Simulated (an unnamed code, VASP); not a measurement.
**SnTe2 in two plane-wave programs**

One calculation is typed for both programs; each brings its own data sets. How far apart do they land? The cell is taken from a series of runs on this material, whose earlier steps may have relaxed, scaled, displaced or heated it; both programs get it as it stands.

Program: the unnamed code. Level of theory: plane waves, with VASP 6.6.1 beside it; PBE. Results are calculated unless marked as measured.

**1. The starting structure**

The cell holds 3 atoms: 1 Sn and 2 Te. Its edges and angles: a = 3.764 Å, b = 3.793 Å, c = 32.411 Å, α = 90.0°, β = 90.0°, γ = 119.8°. Vacuum lies along c.

**2. VASP: zone-centre phonons, PBE, pair 1**

Second derivatives magnify differences that forces hide, and they need a tight electronic threshold.

Lines of VASP's logs that name or quote its potential files are left out.

Input file INCAR:

```
SYSTEM = SnTe2
PREC = Accurate
ENCUT = 500
EDIFF = 1E-08
NELM = 120
ISMEAR = 1
SIGMA = 0.2
LREAL = .FALSE.
ALGO = Normal
GGA = PE
NBANDS = 19
LORBIT = 11
LWAVE = .FALSE.
LCHARG = .FALSE.
ISIF = 2
IBRION = 8
LASPH = .TRUE.
GGA_COMPAT = .FALSE.
NELMDL = -8
KPAR = 2
```

Input file POSCAR:

```
SnTe2
1.0
    3.7641606223      0.0000000000      0.0000000000
   -1.8820803111      3.2927865887      0.0000000000
    0.0000000000      0.0000000000     32.4109654800
Sn Te
1 2
Direct
    0.3347321603      0.6694643206      0.3085375537
    0.6659672532      0.3319345064      0.3751107369
    0.6659672532      0.3319345064      0.2419643706
```

Input file KPOINTS:

```
Automatic mesh
0
Gamma
12 12 1
0 0 0
```

Potentials, in the order of the species: Sn_d and Te (PBE family, release 64).

Command:

```console
mpirun -np 2 vasp_std
```

Numbers of over 12 decimals in the logs are rounded to 6 here.

Log:

```text
[banner, memory and clock lines left out]
running    2 mpi-ranks, on    1 nodes
 distrk:  each k-point on    1 cores,    2 groups
 distr:  one band on    1 cores,    1 groups

 POSCAR found type information on POSCAR SnTe
 POSCAR found :  2 types and       3 ions
 LDA part: xc-table for (Slater+PW92), standard interpolation
 POSCAR, INCAR and KPOINTS ok, starting setup
 FFT: planning ... GRIDC
 FFT: planning ... GRID_SOFT
 FFT: planning ... GRID
 WAVECAR not read
 entering main loop
       N       E                     dE             d eps       ncg     rms          rms(c)
DAV:   1     0.156761679341E+03    0.15676E+03   -0.99639E+03  1978   0.974E+02
DAV:   2     0.498586615413E+01   -0.15178E+03   -0.14784E+03  2171   0.205E+02
DAV:   3    -0.932198949787E+01   -0.14308E+02   -0.14204E+02  2044   0.761E+01
DAV:   4    -0.983759141702E+01   -0.51560E+00   -0.51468E+00  2438   0.160E+01
DAV:   5    -0.984777856792E+01   -0.10187E-01   -0.10186E-01  2388   0.220E+00
DAV:   6    -0.984806606238E+01   -0.28749E-03   -0.28749E-03  2426   0.273E-01
DAV:   7    -0.984807628678E+01   -0.10224E-04   -0.10224E-04  2463   0.491E-02
DAV:   8    -0.984807670955E+01   -0.42278E-06   -0.42263E-06  2462   0.777E-03    0.648E+00
DAV:   9    -0.981117040146E+01    0.36906E-01   -0.49916E-02  2128   0.229E+00    0.385E+00
DAV:  10    -0.979855221739E+01    0.12618E-01   -0.56016E-02  2066   0.178E+00    0.218E-01
DAV:  11    -0.979835915594E+01    0.19306E-03   -0.64929E-03  1825   0.671E-01    0.231E-01
DAV:  12    -0.979821635789E+01    0.14280E-03   -0.32552E-04  2446   0.133E-01    0.107E-01
DAV:  13    -0.979807296453E+01    0.14339E-03   -0.12868E-04  2124   0.871E-02    0.501E-02
DAV:  14    -0.979803580267E+01    0.37162E-04   -0.70638E-05  1986   0.350E-02    0.114E-02
[...]
DAV:  22    -0.979832679836E+01   -0.30852E-05   -0.80514E-08  1499   0.814E-04    0.847E-04
DAV:  23    -0.979832725536E+01   -0.45700E-06   -0.15932E-09  1767   0.190E-04    0.420E-04
DAV:  24    -0.979832813696E+01   -0.88160E-06   -0.12125E-08  1401   0.313E-04    0.395E-04
DAV:  25    -0.979832829685E+01   -0.15988E-06    0.82351E-10  1670   0.138E-04    0.174E-04
DAV:  26    -0.979832852567E+01   -0.22883E-06   -0.19327E-10  1428   0.102E-04    0.609E-05
DAV:  27    -0.979832853849E+01   -0.12813E-07    0.13411E-09  1433   0.343E-05    0.342E-05
DAV:  28    -0.979832856773E+01   -0.29246E-07    0.12198E-09  1238   0.377E-05    0.116E-05
DAV:  29    -0.979832857134E+01   -0.36107E-08    0.13611E-09  1262   0.191E-05
   1 F= -.97983286E+01 E0= -.97993474E+01  d E =0.305648E-02
 Linear response reoptimize wavefunctions to high precision
DAV:   1    -0.979832857571E+01   -0.43638E-08    0.13448E-09  1220   0.160E-05
DAV:   2    -0.979832857573E+01   -0.20009E-10    0.13572E-09  1157   0.711E-06
DAV:   3    -0.979832857572E+01    0.72760E-11    0.13501E-09  1124   0.394E-06
 Linear response DOF=           6
 Linear response progress:
  Degree of freedom:   1/  6
       N       E                     dE             d eps       ncg     rms          rms(c)
RMM:   1    -0.208977208287E+00   -0.20898E+00    0.51215E-01  3308   0.118E+01
RMM:   2    -0.213828928477E+00   -0.48517E-02   -0.13105E-02  5006   0.855E-01    0.528E-02
RMM:   3    -0.213802982239E+00    0.25946E-04   -0.11837E-03  5393   0.229E-01    0.250E-02
RMM:   4    -0.213641748639E+00    0.16123E-03   -0.93402E-05  5666   0.695E-02    0.135E-02
RMM:   5    -0.213547191666E+00    0.94557E-04   -0.12352E-05  5428   0.252E-02    0.297E-03
RMM:   6    -0.213535279285E+00    0.11912E-04   -0.17730E-06  5980   0.975E-03    0.130E-03
RMM:   7    -0.213540252122E+00   -0.49728E-05   -0.13625E-07  5915   0.367E-03    0.181E-04
RMM:   8    -0.213539244156E+00    0.10080E-05    0.65325E-09  6035   0.152E-03    0.128E-04
RMM:   9    -0.213539217985E+00    0.26171E-07   -0.57163E-09  5882   0.711E-04    0.430E-05
RMM:  10    -0.213539171385E+00    0.46600E-07   -0.67080E-09  6188   0.324E-04    0.138E-05
RMM:  11    -0.213539186801E+00   -0.15416E-07    0.12388E-08  6224   0.155E-04    0.972E-06
RMM:  12    -0.213539194867E+00   -0.80661E-08    0.81651E-09  6070   0.813E-05    0.611E-06
 first order change of Fermi-energy  -0.10803E-03
 force on displaced ion       1 direction 1 :  -2.147   0.003   0.000
 Linear response progress:
  Degree of freedom:   2/  6
       N       E                     dE             d eps       ncg     rms          rms(c)
RMM:   1    -0.209120128487E+00   -0.20912E+00    0.50552E-01  1923   0.117E+01
RMM:   2    -0.214030994795E+00   -0.49109E-02   -0.13072E-02  2889   0.852E-01    0.537E-02
RMM:   3    -0.214005392914E+00    0.25602E-04   -0.11693E-03  3120   0.227E-01    0.255E-02
RMM:   4    -0.213846010325E+00    0.15938E-03   -0.95526E-05  3251   0.690E-02    0.137E-02
RMM:   5    -0.213749869598E+00    0.96141E-04   -0.12466E-05  3190   0.254E-02    0.281E-03
RMM:   6    -0.213740912129E+00    0.89575E-05   -0.15513E-06  3530   0.931E-03    0.136E-03
RMM:   7    -0.213745724569E+00   -0.48124E-05   -0.22500E-07  3444   0.352E-03    0.209E-04
RMM:   8    -0.213744917861E+00    0.80671E-06   -0.53398E-08  3497   0.147E-03    0.111E-04
RMM:   9    -0.213744757884E+00    0.15998E-06    0.15073E-08  3439   0.658E-04    0.453E-05
RMM:  10    -0.213744602130E+00    0.15575E-06    0.17979E-08  3573   0.302E-04    0.212E-05
[...]
Linear response progress:
  Degree of freedom:   3/  6
       N       E                     dE             d eps       ncg     rms          rms(c)
RMM:   1    -0.240786091378E+00   -0.24079E+00    0.32431E-01  1957   0.102E+01
RMM:   2    -0.245521358741E+00   -0.47353E-02   -0.13910E-02  2946   0.848E-01    0.122E-01
RMM:   3    -0.245459018355E+00    0.62340E-04   -0.11744E-03  3158   0.238E-01    0.642E-02
RMM:   4    -0.245252297060E+00    0.20672E-03   -0.13173E-04  3260   0.801E-02    0.223E-02
RMM:   5    -0.245227730490E+00    0.24567E-04   -0.38939E-05  3174   0.323E-02    0.150E-02
RMM:   6    -0.245211176534E+00    0.16554E-04   -0.56558E-06  3274   0.128E-02    0.553E-03
RMM:   7    -0.245227981737E+00   -0.16805E-04   -0.36878E-06  3173   0.623E-03    0.113E-03
RMM:   8    -0.245223523932E+00    0.44578E-05   -0.63445E-07  3409   0.253E-03    0.789E-04
RMM:   9    -0.245221794247E+00    0.17297E-05   -0.79994E-07  3154   0.140E-03    0.194E-04
RMM:  10    -0.245221907154E+00   -0.11291E-06   -0.74877E-07  3405   0.598E-04    0.220E-04
RMM:  11    -0.245222300860E+00   -0.39371E-06   -0.52827E-07  3032   0.551E-04    0.925E-05
RMM:  12    -0.245221947551E+00    0.35331E-06   -0.22496E-07  3339   0.253E-04    0.426E-05
RMM:  13    -0.245221586326E+00    0.36123E-06    0.38848E-08  3153   0.209E-04    0.308E-05
RMM:  14    -0.245221730731E+00   -0.14441E-06   -0.10706E-07  3315   0.128E-04    0.259E-05
RMM:  15    -0.245221753441E+00   -0.22710E-07    0.42661E-08  3276   0.125E-04    0.108E-05
RMM:  16    -0.245221714736E+00    0.38705E-07    0.52702E-08  3315   0.622E-05    0.113E-05
RMM:  17    -0.245221737435E+00   -0.22699E-07   -0.24330E-08  3304   0.367E-05    0.425E-06
RMM:  18    -0.245221715291E+00    0.22144E-07    0.25170E-08  3310   0.202E-05    0.257E-06
RMM:  19    -0.245221720881E+00   -0.55900E-08    0.10505E-08  3204   0.110E-05    0.133E-06
 first order change of Fermi-energy  -0.49409E-03
 force on displaced ion       1 direction 3 :   0.000   0.016  -3.555
 Linear response progress:
  Degree of freedom:   4/  6
       N       E                     dE             d eps       ncg     rms          rms(c)
RMM:   1    -0.399497001479E-01   -0.39950E-01    0.34005E-02  6338   0.822E-01
RMM:   2    -0.396416936700E-01    0.30801E-03   -0.19397E-03  5033   0.227E-01    0.331E-02
RMM:   3    -0.396517903985E-01   -0.10097E-04   -0.13894E-04  5736   0.638E-02    0.223E-02
RMM:   4    -0.396405489291E-01    0.11241E-04   -0.10204E-05  5542   0.177E-02    0.101E-02
RMM:   5    -0.396310283266E-01    0.95206E-05   -0.17988E-06  5567   0.901E-03    0.180E-03
RMM:   6    -0.396284646825E-01    0.25636E-05   -0.29400E-08  5890   0.258E-03    0.143E-03
RMM:   7    -0.396251443368E-01    0.33203E-05   -0.53635E-08  5536   0.121E-03    0.352E-04
RMM:   8    -0.396237354191E-01    0.14089E-05    0.15903E-07  5752   0.419E-04    0.715E-05
RMM:   9    -0.396238687591E-01   -0.13334E-06   -0.33432E-08  6191   0.132E-04    0.484E-05
RMM:  10    -0.396239526750E-01   -0.83916E-07    0.10229E-07  5935   0.511E-05    0.645E-06
RMM:  11    -0.396239419582E-01    0.10717E-07    0.35882E-08  6355   0.183E-05    0.295E-06
RMM:  12    -0.396239330050E-01    0.89533E-08   -0.12466E-08  5755   0.751E-06    0.830E-07
 first order change of Fermi-energy  -0.16551E-03
 force on displaced ion       2 direction 1 :  -1.212  -0.009  -0.002
 Linear response progress:
  Degree of freedom:   5/  6
       N       E                     dE             d eps       ncg     rms          rms(c)
RMM:   1    -0.403179514991E-01   -0.40318E-01    0.34183E-02  3664   0.829E-01
RMM:   2    -0.399510760552E-01    0.36688E-03   -0.20071E-03  2920   0.232E-01    0.336E-02
RMM:   3    -0.399636540115E-01   -0.12578E-04   -0.13989E-04  3340   0.647E-02    0.232E-02
RMM:   4    -0.399556438900E-01    0.80101E-05   -0.10438E-05  3254   0.172E-02    0.117E-02
RMM:   5    -0.399491008025E-01    0.65431E-05   -0.16830E-06  3226   0.981E-03    0.250E-03
RMM:   6    -0.399474798144E-01    0.16210E-05   -0.34451E-07  3397   0.295E-03    0.147E-03
RMM:   7    -0.399447054617E-01    0.27744E-05    0.24503E-09  3235   0.128E-03    0.421E-04
RMM:   8    -0.399431684043E-01    0.15371E-05    0.17666E-08  3272   0.477E-04    0.534E-05
RMM:   9    -0.399432476198E-01   -0.79216E-07   -0.43718E-08  3631   0.141E-04    0.369E-05
RMM:  10    -0.399433132779E-01   -0.65658E-07    0.12410E-07  3486   0.489E-05    0.782E-06
RMM:  11    -0.399433034217E-01    0.98563E-08    0.65845E-08  3599   0.178E-05    0.262E-06
 first order change of Fermi-energy   0.13250E-01
 force on displaced ion       2 direction 2 :  -0.000  -1.237   0.021
 Linear response progress:
  Degree of freedom:   6/  6
       N       E                     dE             d eps       ncg     rms          rms(c)
RMM:   1    -0.790152254071E-01   -0.79015E-01    0.63020E-02  3576   0.994E-01
RMM:   2    -0.787080415744E-01    0.30718E-03   -0.31314E-03  3105   0.258E-01    0.842E-02
RMM:   3    -0.787030387004E-01    0.50029E-05   -0.20339E-04  3171   0.772E-02    0.496E-02
RMM:   4    -0.787411512349E-01   -0.38113E-04   -0.58415E-05  3065   0.368E-02    0.316E-02
RMM:   5    -0.786850438450E-01    0.56107E-04   -0.16318E-05  3093   0.179E-02    0.108E-02
RMM:   6    -0.786836481575E-01    0.13957E-05   -0.11185E-06  3247   0.670E-03    0.622E-03
RMM:   7    -0.786819748561E-01    0.16733E-05   -0.18728E-07  3215   0.281E-03    0.392E-04
RMM:   8    -0.786822994723E-01   -0.32462E-06   -0.24637E-08  3299   0.874E-04    0.357E-04
RMM:   9    -0.786825111227E-01   -0.21165E-06    0.92106E-09  3298   0.411E-04    0.150E-04
RMM:  10    -0.786828275320E-01   -0.31641E-06   -0.24720E-08  3187   0.218E-04    0.862E-05
RMM:  11    -0.786833294343E-01   -0.50190E-06   -0.18453E-07  3025   0.266E-04    0.575E-05
RMM:  12    -0.786834034740E-01   -0.74040E-07    0.65322E-08  3410   0.916E-05    0.453E-05
RMM:  13    -0.786836794876E-01   -0.27601E-06   -0.13056E-08  3087   0.133E-04    0.145E-05
RMM:  14    -0.786837227321E-01   -0.43245E-07    0.22678E-09  3319   0.541E-05    0.958E-06
RMM:  15    -0.786837602577E-01   -0.37526E-07   -0.44376E-08  3310   0.606E-05    0.766E-06
RMM:  16    -0.786837711090E-01   -0.10851E-07    0.41816E-09  3331   0.227E-05    0.394E-06
RMM:  17    -0.786837810709E-01   -0.99619E-08    0.13107E-08  3104   0.219E-05    0.261E-06
 first order change of Fermi-energy   0.64408E+00
 force on displaced ion       2 direction 3 :   0.000   0.018  -3.556
 Linear response finished
```

Parts of OUTCAR (step 2):

```text
ion  position               nearest neighbor table
   1  0.335  0.669  0.309-   3 3.07   2 3.07   3 3.07   3 3.07   2 3.07   2 3.07
   2  0.666  0.332  0.375-   1 3.07   1 3.07   1 3.07
   3  0.666  0.332  0.242-   1 3.07   1 3.07   1 3.07

  LATTYP: Found a base centered orthorhombic cell.
 ALAT       =     3.7641606223
 B/A-ratio  =     1.7495462703
 C/A-ratio  =     8.6104097918

 Subroutine GETGRP returns: Found  4 space group operations
 (whereof  2 operations were pure point group operations)

The static configuration has the point symmetry C_1h.
 The point group associated with its full space group is C_2v.

 Found     43 irreducible k-points:

   k-points           NKPTS =     43   k-points in BZ     NKDIM =     43   number of bands    NBANDS=     19

   dimension x,y,z NGX =    28 NGY =   28 NGZ =  240
   dimension x,y,z NGXF=    56 NGYF=   56 NGZF=  480

   ENCUT  =  500.0 eV  36.75 Ry    6.06 a.u.   6.86  6.91 59.09*2*pi/ulx,y,z

   NELECT =      26.0000    total number of electrons

 k-points in reciprocal lattice and weights: Automatic mesh
   0.00000000  0.00000000  0.00000000       0.007
   0.08333333  0.00000000  0.00000000       0.028
   0.16666667  0.00000000  0.00000000       0.028
   0.25000000  0.00000000  0.00000000       0.028
   0.33333333  0.00000000  0.00000000       0.028
   0.41666667  0.00000000  0.00000000       0.028
   0.50000000  0.00000000  0.00000000       0.014
   0.00000000  0.08333333  0.00000000       0.014
   0.08333333  0.08333333  0.00000000       0.028
[...]
0.16666667  0.41666667  0.00000000       0.014
   0.00000000  0.50000000  0.00000000       0.007

 average (electrostatic) potential at core
       1-109.2998       2 -96.6616       3 -96.6616

  Total        0.1460561      0.2650307      0.0094903      0.0000000      0.0000000      0.0000000
  in kB        0.5825141      1.0570196      0.0378500      0.0000000      0.0000000      0.0000000
  external PRESSURE =       0.5591279 kB  Pullay stress =       0.0000000 kB

  energy-cutoff  :      500.00
  volume of cell :      401.72
      direct lattice vectors                 reciprocal lattice vectors
     3.764160622  0.000000000  0.000000000     0.265663477  0.151847071  0.000000000
    -1.882080311  3.292786589  0.000000000     0.000000000  0.303694143  0.000000000
     0.000000000  0.000000000 32.410965480     0.000000000  0.000000000  0.030853755

 POSITION                                       TOTAL-FORCE (eV/Angst)
 -----------------------------------------------------------------------------------
      0.00000      2.20440     10.00000        -0.000000     -0.000570      0.000000
      1.88208      1.09299     12.15770         0.000000      0.000285      0.005244
      1.88208      1.09299      7.84230         0.000000      0.000285     -0.005244
 -----------------------------------------------------------------------------------
    total drift:                                0.000001     -0.000454      0.000083

 Eigenvectors and eigenvalues of the dynamical matrix
 ----------------------------------------------------

   1 f  =    3.269881 THz    20.545266 2PiTHz  109.071476 cm-1    13.523133 meV
             X         Y         Z           dx          dy          dz
      0.000000  2.204403 10.000000     0.000000   -0.000000   -0.827388
      1.882080  1.092989 12.157701     0.000000    0.002863    0.397123
      1.882080  1.092989  7.842299    -0.000000   -0.002863    0.397123

   2 f  =    3.202764 THz    20.123558 2PiTHz  106.832698 cm-1    13.245561 meV
             X         Y         Z           dx          dy          dz
      0.000000  2.204403 10.000000     0.000000    0.036497    0.000000
      1.882080  1.092989 12.157701    -0.000000   -0.017846    0.706410
      1.882080  1.092989  7.842299    -0.000000   -0.017846   -0.706410

   3 f  =    2.562486 THz    16.100574 2PiTHz   85.475329 cm-1    10.597585 meV
             X         Y         Z           dx          dy          dz
      0.000000  2.204403 10.000000     0.000000    0.826281   -0.000000
      1.882080  1.092989 12.157701    -0.000000   -0.397046   -0.031376
      1.882080  1.092989  7.842299    -0.000000   -0.397046    0.031376

   4 f  =    2.544438 THz    15.987174 2PiTHz   84.873306 cm-1    10.522944 meV
             X         Y         Z           dx          dy          dz
      0.000000  2.204403 10.000000     0.826204   -0.000000   -0.000000
      1.882080  1.092989 12.157701    -0.398363    0.000000    0.000000
      1.882080  1.092989  7.842299    -0.398363    0.000000   -0.000000

   5 f  =    1.631030 THz    10.248062 2PiTHz   54.405296 cm-1     6.745394 meV
             X         Y         Z           dx          dy          dz
      0.000000  2.204403 10.000000     0.000000    0.000000   -0.003818
      1.882080  1.092989 12.157701    -0.000000   -0.707101    0.001119
      1.882080  1.092989  7.842299     0.000000    0.707101    0.001119

   6 f  =    1.609191 THz    10.110847 2PiTHz   53.676841 cm-1     6.655077 meV
             X         Y         Z           dx          dy          dz
      0.000000  2.204403 10.000000     0.000000   -0.000000   -0.000000
      1.882080  1.092989 12.157701     0.707107   -0.000000    0.000000
      1.882080  1.092989  7.842299    -0.707107    0.000000    0.000000

   7 f/i=    0.000262 THz     0.001649 2PiTHz    0.008754 cm-1     0.001085 meV
             X         Y         Z           dx          dy          dz
      0.000000  2.204403 10.000000     0.563371    0.000000    0.000000
      1.882080  1.092989 12.157701     0.584215    0.000000    0.000000
      1.882080  1.092989  7.842299     0.584215    0.000000    0.000000

   8 f/i=    0.004416 THz     0.027744 2PiTHz    0.147287 cm-1     0.018261 meV
             X         Y         Z           dx          dy          dz
      0.000000  2.204403 10.000000     0.000000   -0.562075    0.000000
      1.882080  1.092989 12.157701     0.000000   -0.584838   -0.000255
      1.882080  1.092989  7.842299     0.000000   -0.584838    0.000255

   9 f/i=    0.007388 THz     0.046422 2PiTHz    0.246446 cm-1     0.030555 meV
             X         Y         Z           dx          dy          dz
      0.000000  2.204403 10.000000     0.000000   -0.000000   -0.561618
      1.882080  1.092989 12.157701     0.000000    0.000590   -0.585058
      1.882080  1.092989  7.842299     0.000000   -0.000590   -0.585058

 ELASTIC MODULI CONTR FROM IONIC RELAXATION (kBar)
 Direction    XX          YY          ZZ          XY          YZ          ZX
 --------------------------------------------------------------------------------
 XX         -29.9448     -4.1079    -56.9716     -0.0000      0.0000     -0.0000
 YY          -4.1079    -36.5550    -64.6512     -0.0000     -0.0000      0.0000
 ZZ         -56.9716    -64.6512   -198.1437     -0.0000     -0.0000      0.0000
 XY          -0.0000     -0.0000     -0.0000    -14.8744      0.0000     -0.0000
 YZ           0.0000     -0.0000     -0.0000      0.0000     -6.9947     -0.0000
 ZX          -0.0000      0.0000      0.0000     -0.0000     -0.0000    -78.4377
 --------------------------------------------------------------------------------
```

Energies printed during the response cycles are not total energies of the cell.

[end of part 1 of 2]

[Lines on the potential files, build, host, timing and source positions are cut from VASP's logs without a mark.]

[Logs are printed without paths, hosts, clocks, repeated set-up lines and the standing remarks that a program may print on its own settings, such as how far it seeks lower states.]

[Hosts, paths, dates, database ids (printed as entryN), source tags and the programs' standing remarks are cut or masked in the printed files.]

[VASP runs that did not converge can be left out without a line of their own.]
